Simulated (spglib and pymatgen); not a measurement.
Simulated powder pattern, Fe Kα, λ = 1.93735 Å (kinematic, ideal powder, no thermal factors, no anomalous dispersion; the 14 strongest lines at most, above 1 %, up to 2θ = 90°):

```
2θ (°)  I/Imax (%)
------  ----------
16.02           40
31.87           86
39.08           70
42.88          100
51.62           24
56.46           18
56.47           18
64.75           22
66.31           12
66.32           12
73.43           21
73.44           21
74.54           16
83.98           12
```

**Question.** Pick the candidate that matches the pattern.
A) La2BrClO2, P4mm (No. 99), a = b = 4.1431 Å, c = 7.3054 Å, α = β = γ = 90.00°
B) La4Br3ClO4, Amm2 (No. 38), a = 4.1585 Å, b = 8.3190 Å, c = 14.8937 Å, α = β = γ = 90.00°
C) La4BrCl3O4, P4mm (No. 99), a = b = 4.1331 Å, c = 14.3362 Å, α = β = γ = 90.00°
D) La3Gd(ClO)4, Pmm2 (No. 25), a = 4.0959 Å, b = 8.1898 Å, c = 6.9507 Å, α = β = γ = 90.00°

**Answer.** D, La3Gd(ClO)4, Pmm2 (No. 25), a = 4.0959 Å, b = 8.1898 Å, c = 6.9507 Å, α = β = γ = 90.00°

Other candidates: La4Br3ClO4, DFT-relaxed, Materials Project mp-1223049; La2BrClO2, DFT-relaxed, Materials Project mp-1223223; La4BrCl3O4, DFT-relaxed, Materials Project mp-1223072.

Structure: Materials Project mp-1223064, relaxed with DFT. Worked out with spglib and pymatgen to 0.01 Å.
